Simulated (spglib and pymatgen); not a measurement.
Film: PrSiRu, P4/nmm, origin choice 1 (No. 129), a = b = 4.2254 Å, c = 7.0511 Å, α = β = γ = 90.00°.

Substrate: InP, F-43m (No. 216), a = b = c = 5.9039 Å, α = β = γ = 90.00°; face (111).

Question: How well do low-index faces of PrSiRu match InP (111)? Give a small common cell within about 3 % in length and 1 % in angle.

Answer: This is not unique; one that fits is lattice matching after Zur and McGill, cells up to 250 Å², about 3 % in length and 1 % in angle, strain as put on the film; geometry alone, chemistry at the interface ignored.

```json
[
 {"film face": "(001)", "film meshes": "5", "substrate meshes": "6", "area (Å²)": "90.6", "side 1 (Å)": "4.17", "side 2 (Å)": "21.69", "angle (°)": "90.0", "strain 1 (%)": "-1.2", "strain 2 (%)": "+2.7"},
 {"film face": "(100)", "film meshes": "1", "substrate meshes": "2", "area (Å²)": "30.2", "side 1 (Å)": "4.17", "side 2 (Å)": "7.23", "angle (°)": "90.0", "strain 1 (%)": "-1.2", "strain 2 (%)": "+2.5"},
 {"film face": "(110)", "film meshes": "5", "substrate meshes": "14", "area (Å²)": "211.3", "side 1 (Å)": "7.23", "side 2 (Å)": "29.22", "angle (°)": "90.0", "strain 1 (%)": "+2.5", "strain 2 (%)": "-2.2"},
 {"film face": "(101)", "film meshes": "5", "substrate meshes": "12", "area (Å²)": "181.1", "side 1 (Å)": "8.35", "side 2 (Å)": "21.69", "angle (°)": "90.0", "strain 1 (%)": "+1.6", "strain 2 (%)": "+2.7"}
]
```

InP: Structure: Materials Project mp-20351, relaxed with DFT.

The structure is the DFT-relaxed one (GGA, GGA+U or r2SCAN) of Materials Project entry mp-8654. (spglib and pymatgen; tolerance 0.01 Å.)
